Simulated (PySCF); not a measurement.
Gas-phase reaction: AlH₂Cl + H → AlH₃ + Cl

Method: PySCF energies plus ideal-gas RRHO corrections (1 bar). † marks an energy on the PBE0/def2-TZVP geometry and frequencies. CCSD(T) freezes the core. Open shells (unrestricted): H (multiplicity 2), Cl (multiplicity 2); the rest are closed-shell singlets. Spin-orbit splitting is ignored; it lowers the true energy and changes the entropy of Cl. AlH₂Cl, AlH₃: computed as isolated molecules; such fragments, hydroxides, amides, oligomers or adducts are transient or little studied in the gas. CCSD(T) isn't extrapolated to the basis-set limit.

HF/def2-TZVP† gives ΔH°(298 K) = 124 kJ.

**Question.** What do ωB97M-V/def2-TZVP†, CCSD(T)/def2-SVP†, PBE/def2-TZVP† give?

**Answer.** ωB97M-V/def2-TZVP†: 155 kJ; CCSD(T)/def2-SVP†: 133 kJ; PBE/def2-TZVP†: 164 kJ. For scale, ΔH°(298 K) is 124 kJ at this level, 155 kJ at ωB97M-V/def2-TZVP†, and runs from 98 to 185 kJ over the 20 levels computed.
